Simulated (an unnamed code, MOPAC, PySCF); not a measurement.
Breaking a bond: NaH, singlet.

Methods: PM7, restricted, heats of formation (MOPAC); UMP2 = MP2 on UHF/def2-TZVP, frozen core run with the unnamed code; UKS-LDA (SVWN5)/6-31G* = unrestricted LDA (SVWN5)/6-31G*, spherical d in PySCF 2.14.0.

Energies are in eV, each relative to the lowest point of its own curve near equilibrium.

```json
[
 {"R / Å": "1.42", "PM7": "0.067", "UMP2": "1.050", "UKS-LDA (SVWN5)/6-31G*": "0.873"},
 {"R / Å": "1.52", "PM7": "0.000", "UMP2": "0.583", "UKS-LDA (SVWN5)/6-31G*": "0.474"},
 {"R / Å": "1.61", "PM7": "0.068", "UMP2": "0.307", "UKS-LDA (SVWN5)/6-31G*": "0.240"},
 {"R / Å": "1.68", "PM7": "[?]", "UMP2": "0.164", "UKS-LDA (SVWN5)/6-31G*": "0.122"},
 {"R / Å": "1.76", "PM7": "0.376", "UMP2": "0.062", "UKS-LDA (SVWN5)/6-31G*": "0.040"},
 {"R / Å": "1.84", "PM7": "0.609", "UMP2": "0.011", "UKS-LDA (SVWN5)/6-31G*": "0.004"},
 {"R / Å": "1.89", "PM7": "0.771", "UMP2": "0.000", "UKS-LDA (SVWN5)/6-31G*": "0.000"},
 {"R / Å": "1.95", "PM7": "0.978", "UMP2": "0.004", "UKS-LDA (SVWN5)/6-31G*": "0.010"},
 {"R / Å": "2.03", "PM7": "1.269", "UMP2": "0.033", "UKS-LDA (SVWN5)/6-31G*": "0.046"},
 {"R / Å": "2.07", "PM7": "1.419", "UMP2": "0.056", "UKS-LDA (SVWN5)/6-31G*": "0.071"},
 {"R / Å": "2.22", "PM7": "1.988", "UMP2": "0.178", "UKS-LDA (SVWN5)/6-31G*": "0.196"},
 {"R / Å": "2.39", "PM7": "2.619", "UMP2": "[?]", "UKS-LDA (SVWN5)/6-31G*": "0.377"},
 {"R / Å": "2.57", "PM7": "3.241", "UMP2": "0.789", "UKS-LDA (SVWN5)/6-31G*": "0.588"},
 {"R / Å": "2.85", "PM7": "4.079", "UMP2": "1.119", "UKS-LDA (SVWN5)/6-31G*": "[?]"},
 {"R / Å": "3.13", "PM7": "4.753", "UMP2": "1.303", "UKS-LDA (SVWN5)/6-31G*": "1.223"},
 {"R / Å": "3.41", "PM7": "5.356", "UMP2": "1.406", "UKS-LDA (SVWN5)/6-31G*": "1.457"},
 {"R / Å": "3.72", "PM7": "5.596", "UMP2": "[?]", "UKS-LDA (SVWN5)/6-31G*": "1.649"},
 {"R / Å": "4.22", "PM7": "5.892", "UMP2": "1.513", "UKS-LDA (SVWN5)/6-31G*": "1.854"},
 {"R / Å": "4.69", "PM7": "6.108", "UMP2": "1.528", "UKS-LDA (SVWN5)/6-31G*": "1.969"},
 {"R / Å": "5.17", "PM7": "6.288", "UMP2": "1.534", "UKS-LDA (SVWN5)/6-31G*": "2.041"},
 {"R / Å": "5.69", "PM7": "6.449", "UMP2": "1.537", "UKS-LDA (SVWN5)/6-31G*": "2.087"},
 {"R / Å": "6.56", "PM7": "6.664", "UMP2": "1.538", "UKS-LDA (SVWN5)/6-31G*": "[?]"},
 {"R / Å": "7.61", "PM7": "—", "UMP2": "1.538", "UKS-LDA (SVWN5)/6-31G*": "[?]"}
]
```

**Question.** Fill in the missing entries.

**Answer.** 
- 1.68, PM7: 0.187
- 2.39, UMP2: 0.455
- 2.85, UKS-LDA (SVWN5)/6-31G*: 0.922
- 3.72, UMP2: 1.468
- 6.56, UKS-LDA (SVWN5)/6-31G*: 2.123
- 7.61, UKS-LDA (SVWN5)/6-31G*: 2.131

Dashes: no converged value, or the column stops at the first point that the program doubted or that broke a chosen test of continuity, which isn't proof of a fault.

The restricted form behind PM7 keeps the bonding electrons paired and can't separate into open-shell fragments. The unrestricted determinant behind UMP2 is spin-contaminated at 2.39 to 7.61 Å (<S²> up to 1.0, against 0.00 for a pure singlet). The unrestricted determinant behind UKS-LDA (SVWN5)/6-31G* is spin-contaminated at 3.13 to 7.61 Å (<S²> up to 1.0, against 0.00 for a pure singlet).
